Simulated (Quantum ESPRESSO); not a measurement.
# Complex bands of TlMgBr3 (cubic perovskite type) under compression and tension, part 2 of 4

Wanted: energy, gap and decay constants of TlMgBr3 (cubic perovskite type) over a range of lattice constants.

Quantum ESPRESSO 7.5; plane-wave DFT, PBE, GBRV ultrasoft pseudopotentials.

So far: The structure; Ground state, a = 5.064 Å.

The structure was built from a prototype and need not be the compound's stable phase.

### 3. Complex bands with pwcond.x, a = 5.064 Å

Level of this step: complex band structure by pwcond; plane-wave DFT, PBE, GBRV ultrasoft pseudopotentials (Quantum ESPRESSO).

ikind = 0 solves one period of the crystal for all kz, real and complex, at each energy and k across. ewind and epsproj trim the two-dimensional plane-wave basis; nz1 sets the subslabs.

a0.cbs.in

```
&inputcond
  outdir = './out'
  prefixl = 'a0.scf'
  band_file = 'a0.cbs'
  ikind = 0
  ewind = 4.0
  epsproj = 1e-05
  nz1 = 7
  energy0 = 5.98
  denergy = -0.23
/
3
  0.00000000 0.00000000 1.00000000
  0.50000000 0.00000000 1.00000000
  0.50000000 0.50000000 1.00000000
31
```

The run is started by

```
OMP_NUM_THREADS=1 mpirun -n 4 pwcond.x -in a0.cbs.in > a0.cbs.out
```

The program printed:

```text
[banner, memory and clock lines left out]
Program PWCOND v.7.5 starts

          URL

     ./out/a0.scf.save/

     IMPORTANT: XC functional enforced from input :
     Exchange-correlation= PBE
                           (   1   4   3   4   0   0   0)
     Any further DFT definition will be discarded
     Please, verify this is what you really want

     Check: negative core charge=   -0.000004

     negative rho (up, down):  5.140E-02 0.000E+00
     Reading collected, re-writing distributed wavefunctions

===== INPUT FILE containing the left lead =====

     GEOMETRY:

     lattice parameter (alat)  =       9.5696  a.u.
     the volume                =     876.3502 (a.u.)^3
     the cross section         =      91.5767 (a.u.)^2
     l of the unit cell        =       1.0000 (alat)
     number of atoms/cell      =            5
     number of atomic types    =            3

     crystal axes: (cart. coord. in units of alat)
               a(1) = (  1.0000  0.0000  0.0000 )
               a(2) = (  0.0000  1.0000  0.0000 )
               a(3) = (  0.0000  0.0000  1.0000 )

   Cartesian axes

     site n.     atom                  positions (alat units)
          1        Tl     tau(  1)=(  0.0000  0.0000  1.0000  )
          2        Br     tau(  2)=(  0.5000  0.5000  1.0000  )
          3        Mg     tau(  3)=(  0.5000  0.5000  0.5000  )
          4        Br     tau(  4)=(  0.5000  0.0000  0.5000  )
          5        Br     tau(  5)=(  0.0000  0.5000  0.5000  )

     nr1s                      =           40
     nr2s                      =           40
     nr3s                      =           40
     nr1sx                     =           40
     nr2sx                     =           40
     nr3sx                     =           40
     nr1                       =           45
     nr2                       =           45
     nr3                       =           45
     nr1x                      =           45
     nr2x                      =           45
     nr3x                      =           45

 _______________________________
  Radii of nonlocal spheres:

     type       ibeta     ang. mom.          radius (alat units)
       Tl         1         0                    0.2458
       Tl         2         0                    0.2458
       Tl         3         1                    0.2458
       Tl         4         1                    0.2458
       Tl         5         2                    0.2458
       Tl         6         2                    0.2458
       Br         1         0                    0.2102
       Br         2         0                    0.2102
       Br         3         1                    0.2102
       Br         4         1                    0.2102
       Br         5         2                    0.2102
       Br         6         2                    0.2102
       Mg         1         0                    0.1583
       Mg         2         0                    0.1583
       Mg         3         0                    0.1583
       Mg         4         1                    0.1583
       Mg         5         1                    0.1583
       Mg         6         2                    0.1583
       Mg         7         2                    0.1583
----- General information -----

----- Complex band structure calculation -----

     nrx                       =           40
     nry                       =           40
     nz1                       =            7

     energy0               =         6.0E+00
     denergy               =        -2.3E-01
     nenergy               =         31
     ecut2d                =         4.0E+01
     ewind                 =         4.0E+00
     epsproj               =         1.0E-05

     number of k_|| points=    3
                       cryst. coord.
        k(    1) = (   0.0000000   0.0000000), wk =   0.3333333
        k(    2) = (   0.5000000   0.0000000), wk =   0.3333333
        k(    3) = (   0.5000000   0.5000000), wk =   0.3333333
----- Information about left lead -----

     nocros                   =           36
     noins                    =           55
     norb                     =          127
     norbf                    =          127
     nrz                      =           40

      iorb      type   ibeta   ang. mom.   m       position (alat)
        1        1       1        0        1   taunew(   1)=(  0.0000  0.0000  0.0000)
        2        1       2        0        1   taunew(   2)=(  0.0000  0.0000  0.0000)
        3        1       3        1        1   taunew(   3)=(  0.0000  0.0000  0.0000)
        4        1       3        1        2   taunew(   4)=(  0.0000  0.0000  0.0000)
        5        1       3        1        3   taunew(   5)=(  0.0000  0.0000  0.0000)
        6        1       4        1        1   taunew(   6)=(  0.0000  0.0000  0.0000)
        7        1       4        1        2   taunew(   7)=(  0.0000  0.0000  0.0000)
        8        1       4        1        3   taunew(   8)=(  0.0000  0.0000  0.0000)
        9        1       5        2        1   taunew(   9)=(  0.0000  0.0000  0.0000)
       10        1       5        2        2   taunew(  10)=(  0.0000  0.0000  0.0000)
       11        1       5        2        3   taunew(  11)=(  0.0000  0.0000  0.0000)
       12        1       5        2        4   taunew(  12)=(  0.0000  0.0000  0.0000)
       13        1       5        2        5   taunew(  13)=(  0.0000  0.0000  0.0000)
       14        1       6        2        1   taunew(  14)=(  0.0000  0.0000  0.0000)
       15        1       6        2        2   taunew(  15)=(  0.0000  0.0000  0.0000)
       16        1       6        2        3   taunew(  16)=(  0.0000  0.0000  0.0000)
       17        1       6        2        4   taunew(  17)=(  0.0000  0.0000  0.0000)
       18        1       6        2        5   taunew(  18)=(  0.0000  0.0000  0.0000)
       19        2       1        0        1   taunew(  19)=(  0.5000  0.5000  0.0000)
       20        2       2        0        1   taunew(  20)=(  0.5000  0.5000  0.0000)
       21        2       3        1        1   taunew(  21)=(  0.5000  0.5000  0.0000)
       22        2       3        1        2   taunew(  22)=(  0.5000  0.5000  0.0000)
       23        2       3        1        3   taunew(  23)=(  0.5000  0.5000  0.0000)
       24        2       4        1        1   taunew(  24)=(  0.5000  0.5000  0.0000)
       25        2       4        1        2   taunew(  25)=(  0.5000  0.5000  0.0000)
       26        2       4        1        3   taunew(  26)=(  0.5000  0.5000  0.0000)
       27        2       5        2        1   taunew(  27)=(  0.5000  0.5000  0.0000)
[...]
60        2       3        1        3   taunew(  60)=(  0.5000  0.0000  0.5000)
       61        2       4        1        1   taunew(  61)=(  0.5000  0.0000  0.5000)
       62        2       4        1        2   taunew(  62)=(  0.5000  0.0000  0.5000)
       63        2       4        1        3   taunew(  63)=(  0.5000  0.0000  0.5000)
       64        2       5        2        1   taunew(  64)=(  0.5000  0.0000  0.5000)
       65        2       5        2        2   taunew(  65)=(  0.5000  0.0000  0.5000)
       66        2       5        2        3   taunew(  66)=(  0.5000  0.0000  0.5000)
       67        2       5        2        4   taunew(  67)=(  0.5000  0.0000  0.5000)
       68        2       5        2        5   taunew(  68)=(  0.5000  0.0000  0.5000)
       69        2       6        2        1   taunew(  69)=(  0.5000  0.0000  0.5000)
       70        2       6        2        2   taunew(  70)=(  0.5000  0.0000  0.5000)
       71        2       6        2        3   taunew(  71)=(  0.5000  0.0000  0.5000)
       72        2       6        2        4   taunew(  72)=(  0.5000  0.0000  0.5000)
       73        2       6        2        5   taunew(  73)=(  0.5000  0.0000  0.5000)
       74        2       1        0        1   taunew(  74)=(  0.0000  0.5000  0.5000)
       75        2       2        0        1   taunew(  75)=(  0.0000  0.5000  0.5000)
       76        2       3        1        1   taunew(  76)=(  0.0000  0.5000  0.5000)
       77        2       3        1        2   taunew(  77)=(  0.0000  0.5000  0.5000)
       78        2       3        1        3   taunew(  78)=(  0.0000  0.5000  0.5000)
       79        2       4        1        1   taunew(  79)=(  0.0000  0.5000  0.5000)
       80        2       4        1        2   taunew(  80)=(  0.0000  0.5000  0.5000)
       81        2       4        1        3   taunew(  81)=(  0.0000  0.5000  0.5000)
       82        2       5        2        1   taunew(  82)=(  0.0000  0.5000  0.5000)
       83        2       5        2        2   taunew(  83)=(  0.0000  0.5000  0.5000)
       84        2       5        2        3   taunew(  84)=(  0.0000  0.5000  0.5000)
       85        2       5        2        4   taunew(  85)=(  0.0000  0.5000  0.5000)
       86        2       5        2        5   taunew(  86)=(  0.0000  0.5000  0.5000)
       87        2       6        2        1   taunew(  87)=(  0.0000  0.5000  0.5000)
       88        2       6        2        2   taunew(  88)=(  0.0000  0.5000  0.5000)
       89        2       6        2        3   taunew(  89)=(  0.0000  0.5000  0.5000)
       90        2       6        2        4   taunew(  90)=(  0.0000  0.5000  0.5000)
       91        2       6        2        5   taunew(  91)=(  0.0000  0.5000  0.5000)
       92        1       1        0        1   taunew(  92)=(  0.0000  0.0000  1.0000)
       93        1       2        0        1   taunew(  93)=(  0.0000  0.0000  1.0000)
       94        1       3        1        1   taunew(  94)=(  0.0000  0.0000  1.0000)
       95        1       3        1        2   taunew(  95)=(  0.0000  0.0000  1.0000)
       96        1       3        1        3   taunew(  96)=(  0.0000  0.0000  1.0000)
       97        1       4        1        1   taunew(  97)=(  0.0000  0.0000  1.0000)
       98        1       4        1        2   taunew(  98)=(  0.0000  0.0000  1.0000)
       99        1       4        1        3   taunew(  99)=(  0.0000  0.0000  1.0000)
      100        1       5        2        1   taunew( 100)=(  0.0000  0.0000  1.0000)
      101        1       5        2        2   taunew( 101)=(  0.0000  0.0000  1.0000)
      102        1       5        2        3   taunew( 102)=(  0.0000  0.0000  1.0000)
      103        1       5        2        4   taunew( 103)=(  0.0000  0.0000  1.0000)
      104        1       5        2        5   taunew( 104)=(  0.0000  0.0000  1.0000)
      105        1       6        2        1   taunew( 105)=(  0.0000  0.0000  1.0000)
      106        1       6        2        2   taunew( 106)=(  0.0000  0.0000  1.0000)
      107        1       6        2        3   taunew( 107)=(  0.0000  0.0000  1.0000)
      108        1       6        2        4   taunew( 108)=(  0.0000  0.0000  1.0000)
      109        1       6        2        5   taunew( 109)=(  0.0000  0.0000  1.0000)
      110        2       1        0        1   taunew( 110)=(  0.5000  0.5000  1.0000)
      111        2       2        0        1   taunew( 111)=(  0.5000  0.5000  1.0000)
      112        2       3        1        1   taunew( 112)=(  0.5000  0.5000  1.0000)
      113        2       3        1        2   taunew( 113)=(  0.5000  0.5000  1.0000)
      114        2       3        1        3   taunew( 114)=(  0.5000  0.5000  1.0000)
      115        2       4        1        1   taunew( 115)=(  0.5000  0.5000  1.0000)
      116        2       4        1        2   taunew( 116)=(  0.5000  0.5000  1.0000)
      117        2       4        1        3   taunew( 117)=(  0.5000  0.5000  1.0000)
      118        2       5        2        1   taunew( 118)=(  0.5000  0.5000  1.0000)
      119        2       5        2        2   taunew( 119)=(  0.5000  0.5000  1.0000)
      120        2       5        2        3   taunew( 120)=(  0.5000  0.5000  1.0000)
      121        2       5        2        4   taunew( 121)=(  0.5000  0.5000  1.0000)
      122        2       5        2        5   taunew( 122)=(  0.5000  0.5000  1.0000)
      123        2       6        2        1   taunew( 123)=(  0.5000  0.5000  1.0000)
      124        2       6        2        2   taunew( 124)=(  0.5000  0.5000  1.0000)
      125        2       6        2        3   taunew( 125)=(  0.5000  0.5000  1.0000)
      126        2       6        2        4   taunew( 126)=(  0.5000  0.5000  1.0000)
      127        2       6        2        5   taunew( 127)=(  0.5000  0.5000  1.0000)
 ngper, shell number =          293          41
 ngper, n2d =          293         213
---  E-Ef =    5.9800000  k =    0.0000000   0.0000000
---  ie =          1  ik =          1
 Nchannels of the left tip =            3
 Right moving states:
   k1(2pi/a)   k2(2pi/a)   E-Ef (eV)
  -0.0482387  -0.0000000   5.9800000
  -0.0851539  -0.0000000   5.9800000
  -0.0851539  -0.0000000   5.9800000
 Left moving states:
   k1(2pi/a)   k2(2pi/a)   E-Ef (eV)
   0.0482387  -0.0000000   5.9800000
   0.0851539  -0.0000000   5.9800000
   0.0851539  -0.0000000   5.9800000

---  E-Ef =    5.7500000  k =    0.0000000   0.0000000
---  ie =          2  ik =          1
 Nchannels of the left tip =            4
 Right moving states:
   k1(2pi/a)   k2(2pi/a)   E-Ef (eV)
  -0.0832439  -0.0000000   5.7500000
  -0.1584484  -0.0000000   5.7500000
  -0.1584484  -0.0000000   5.7500000
   0.4655513  -0.0000000   5.7500000
 Left moving states:
   k1(2pi/a)   k2(2pi/a)   E-Ef (eV)
   0.0832440  -0.0000000   5.7500000
   0.1584484  -0.0000000   5.7500000
   0.1584484  -0.0000000   5.7500000
  -0.4655513   0.0000000   5.7500000
[... further energies and points left out ...]
---  E-Ef =   -0.6900000  k =    0.5000000   0.5000000
---  ie =         30  ik =          3
 Nchannels of the left tip =            2
 Right moving states:
   k1(2pi/a)   k2(2pi/a)   E-Ef (eV)
   0.2143161  -0.0000000  -0.6900000
   0.2143161  -0.0000000  -0.6900000
 Left moving states:
   k1(2pi/a)   k2(2pi/a)   E-Ef (eV)
  -0.2143162  -0.0000000  -0.6900000
  -0.2143162  -0.0000000  -0.6900000

---  E-Ef =   -0.9200000  k =    0.5000000   0.5000000
---  ie =         31  ik =          3
 Nchannels of the left tip =            2
 Right moving states:
   k1(2pi/a)   k2(2pi/a)   E-Ef (eV)
   0.1622550  -0.0000000  -0.9200000
   0.1622550  -0.0000000  -0.9200000
 Left moving states:
   k1(2pi/a)   k2(2pi/a)   E-Ef (eV)
  -0.1622550  -0.0000000  -0.9200000
  -0.1622550  -0.0000000  -0.9200000

Note: The following floating-point exceptions are signalling: IEEE_UNDERFLOW_FLAG
Note: The following floating-point exceptions are signalling: IEEE_UNDERFLOW_FLAG
Note: The following floating-point exceptions are signalling: IEEE_UNDERFLOW_FLAG
Note: The following floating-point exceptions are signalling: IEEE_UNDERFLOW_FLAG
```

Run time: 5.4 min. Hardware: 4 MPI ranks of Arm Neoverse V1, shared host; peak memory 0.41 GiB; 22 min of CPU time.

This step gave:

| Property | Result |
| --- | --- |
| peak of the smallest κ at the zone centre | 0.286 Å⁻¹ |
| energy of the peak at the zone centre | 1.15 eV |
| peak of the smallest κ at (1/2, 0) | 0.336 Å⁻¹ |
| peak of the smallest κ at (1/2, 1/2) | 0.308 Å⁻¹ |

K across = (0, 0) in the cell's reciprocal vectors; values within 0.0025 1/Å of each other count once, columns are sorted by size at each energy, a dash where no further value was kept. Table of Im kz of the slowest decaying states by energy, zero at the highest filled level of the SCF mesh:

```tsv
energy (eV)	decay 1 (Å⁻¹)	decay 2 (Å⁻¹)	decay 3 (Å⁻¹)
-0.92	0.097	0.195	0.249
-0.69	0.11	0.133	0.193
-0.46	0.117	0.21	0.251
-0.23	0.193	0.253	0.31
0.00	0.232	0.278	0.351
0.23	0.256	0.294	0.382
0.46	0.271	0.304	0.407
0.69	0.281	0.309	0.427
0.92	0.285	0.311	0.443
1.15	0.286	0.308	0.456
1.38	0.282	0.303	0.466
1.61	0.276	0.295	0.474
1.84	0.265	0.283	0.48
2.07	0.251	0.268	0.485
2.30	0.232	0.249	0.487
2.53	0.208	0.224	0.488
2.76	0.177	0.193	0.488
2.99	0.133	0.151	0.486
3.22	0.052	0.083	0.484
3.45	0.48	0.5	0.526
3.68	0.472	0.475	0.515
3.91	0.44	0.469	0.502
4.14	0.402	0.461	0.487
4.37	0.005	0.355	0.453
4.60	0.297	0.444	0.455
4.83	0.214	0.435	0.595
5.06	0.416	0.425	0.569
5.29	0.394	0.415	0.542
5.52	0.369	0.406	0.514
5.75	0.342	0.398	0.486
5.98	0.078	0.311	0.393
```

K across = (1/2, 0) in the cell's reciprocal vectors; values within 0.0025 1/Å of each other count once, columns are sorted by size at each energy, a dash where no further value was kept. Im kz of the slowest decaying states against energy, zero at the highest filled level of the SCF mesh:

```tsv
energy (eV)	decay 1 (Å⁻¹)	decay 2 (Å⁻¹)	decay 3 (Å⁻¹)
-0.92	0.352	0.445	1.10
-0.69	0.03	0.084	0.088
-0.23	0.255	0.293	0.298
0.00	0.013	0.288	0.34
0.46	0.267	0.324	0.404
0.69	0.32	0.333	0.427
1.15	0.336	0.397	0.459
1.38	0.331	0.426	0.47
1.61	0.323	0.452	0.479
2.07	0.295	0.47	0.49
2.30	0.273	0.45	0.493
2.76	0.21	0.398	0.493
2.99	0.159	0.365	0.491
3.45	0.277	0.483	0.552
3.68	0.21	0.477	0.552
3.91	0.094	0.469	0.526
4.37	0.45	0.456	0.462
4.60	0.402	0.426	0.438
5.06	0.016	0.034	0.102
5.29	0.155	0.161	0.266
5.75	0.092	0.23	0.244
5.98	0.257	0.269	0.329
```

K across = (1/2, 1/2) in the cell's reciprocal vectors; values within 0.0025 1/Å of each other count once, columns are sorted by size at each energy, a dash where no further value was kept. Im kz of the slowest decaying states against energy, zero at the highest filled level of the SCF mesh:

```tsv
energy (eV)	decay 1 (Å⁻¹)	decay 2 (Å⁻¹)	decay 3 (Å⁻¹)
-0.92	0.159	0.187	0.801
-0.69	0.202	0.237	0.887
-0.23	0.255	0.304	0.917
0.00	0.04	0.082	0.272
0.46	0.269	0.296	0.366
0.69	0.302	0.322	0.38
1.15	0.308	0.401	0.905
1.38	0.308	0.408	0.431
1.61	0.305	0.414	0.457
2.07	0.293	0.42	0.496
2.30	0.284	0.421	0.511
2.76	0.256	0.417	0.53
2.99	0.236	0.413	0.535
3.45	0.181	0.401	0.535
3.68	0.138	0.392	0.493
3.91	0.061	0.381	0.447
4.37	0.334	0.354	0.5
4.60	0.257	0.336	0.483
5.06	0.292	0.44	0.847
5.29	0.264	0.412	0.82
5.75	0.185	0.341	0.763
5.98	0.12	0.301	0.733
```

### 4. SCF with pw.x, a = 5.226 Å

a1.scf.in

```
&control
  prefix = 'a1.scf'
  outdir = './out'
  pseudo_dir = './pseudo'
  calculation = 'scf'
  tprnfor = .true.
/
&system
  ibrav = 0
  nat = 5
  ntyp = 3
  ecutwfc = 40
  ecutrho = 200
  occupations = 'fixed'
  nbnd = 26
/
&electrons
  conv_thr = 1e-09
  mixing_beta = 0.6
  electron_maxstep = 120
/
ATOMIC_SPECIES
  Tl  204.3800  tl_pbe_v1.2.uspp.F.UPF
  Br  79.9040  br_pbe_v1.4.uspp.F.UPF
  Mg  24.3050  mg_pbe_v1.4.uspp.F.UPF
CELL_PARAMETERS angstrom
  5.22600000000000 0.00000000000000 0.00000000000000
  0.00000000000000 5.22600000000000 0.00000000000000
  0.00000000000000 0.00000000000000 5.22600000000000
ATOMIC_POSITIONS crystal
  Tl  0.000000000000 0.000000000000 0.000000000000
  Br  0.500000000000 0.500000000000 0.000000000000
  Mg  0.500000000000 0.500000000000 0.500000000000
  Br  0.500000000000 0.000000000000 0.500000000000
  Br  0.000000000000 0.500000000000 0.500000000000
K_POINTS automatic
  6 6 6 0 0 0
```

The run is started by

```
OMP_NUM_THREADS=1 mpirun -n 4 pw.x -nk 4 -in a1.scf.in > a1.scf.out
```

The program printed:

```text
[banner, memory and clock lines left out]
Program PWSCF v.7.5 starts
[...]
Message from routine setup:
[...]
number of electrons       =        44.00
     number of Kohn-Sham states=           26
     kinetic-energy cutoff     =      40.0000  Ry
     charge density cutoff     =     200.0000  Ry
[...]
number of k points=    20
[...]
Dense  grid:    46297 G-vectors     FFT dimensions: (  45,  45,  45)
[...]
negative rho (up, down):  5.287E-02 0.000E+00
     Starting wfcs are   26 randomized atomic wfcs
[...]
negative rho (up, down):  5.209E-02 0.000E+00
[...]
estimated scf accuracy    <       0.15885380 Ry
[...]
negative rho (up, down):  5.200E-02 0.000E+00
[...]
estimated scf accuracy    <       0.01204882 Ry
[...]
negative rho (up, down):  5.200E-02 0.000E+00
[...]
estimated scf accuracy    <       0.00121816 Ry
[...]
negative rho (up, down):  5.189E-02 0.000E+00
[...]
estimated scf accuracy    <       0.00007065 Ry
[...]
negative rho (up, down):  5.183E-02 0.000E+00
[...]
estimated scf accuracy    <       0.00000718 Ry
[...]
negative rho (up, down):  5.183E-02 0.000E+00
[...]
estimated scf accuracy    <       0.00000144 Ry
[...]
negative rho (up, down):  5.183E-02 0.000E+00
[...]
estimated scf accuracy    <       0.00000010 Ry
[...]
negative rho (up, down):  5.183E-02 0.000E+00
[...]
estimated scf accuracy    <       0.00000002 Ry
[...]
negative rho (up, down):  5.183E-02 0.000E+00
[...]
estimated scf accuracy    <          3.6E-09 Ry
[...]
negative rho (up, down):  5.183E-02 0.000E+00
[...]
highest occupied, lowest unoccupied level (ev):     3.9056    6.8569
!    total energy              =    -411.26196956 Ry
     estimated scf accuracy    <          1.8E-10 Ry
[...]
one-electron contribution =    -153.36171178 Ry
     hartree contribution      =      93.90117928 Ry
     xc contribution           =    -157.54411221 Ry
     ewald contribution        =    -194.25732485 Ry
     convergence has been achieved in  10 iterations
     negative rho (up, down):  5.183E-02 0.000E+00
[...]
Total force =     0.000000     Total SCF correction =     0.000000
[...]
```

It took 13 s on 4 MPI ranks; peak memory 0.45 GiB.

Numbers from this step:

- free energy: -5595.5042 eV
- valence top, on the run's zero: 3.906 eV
- conduction bottom, on the run's zero: 6.857 eV
- gap by band count: 2.951 eV

(Continued in part 3 of 4.)

[Logs are printed without paths, hosts, clocks, repeated set-up lines and the standing remarks that a program may print on its own settings, such as how far it seeks lower states.]

[Hosts, paths, dates, database ids (printed as entryN), source tags and the programs' standing remarks are cut or masked in the printed files.]

[Maps of the electrostatic potential energy from the unnamed code leave out the sawtooth potential of an applied field or a dipole correction, so their vacuum need not be flat; planar profiles and work functions include it.]
